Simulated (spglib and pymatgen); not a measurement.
Space group I4/mmm (No. 139); a = b = 4.7683 Å, c = 9.8818 Å, α = β = γ = 90.00°

```
atom  site  symmetry       x       y       z
----  ----  --------  ------  ------  ------
Na      2a     4/mmm  0.0000  0.0000  0.0000
Tl      4d      -4m2  0.0000  0.5000  0.2500
Tl      2b     4/mmm  0.0000  0.0000  0.5000
```

Q: Describe the stacking of atomic layers parallel to (110) and the surface mesh of an ideal cut.

A: Surface mesh 5.982 Å × 5.982 Å, angle 111.4°, area 33.32 Å². The stacking repeats (up to a lateral shift) every 3.372 Å. Layers (atoms within 0.1 Å grouped), per mesh:

```
layer  height (Å)  atoms  gap to next (Å)
-----  ----------  -----  ---------------
1            0.00    Tl2             1.69
2            1.69  Na Tl             1.69
```

Coordinates from mp-1186189 of the Materials Project (computed, not measured). Worked out with spglib and pymatgen to 0.01 Å.
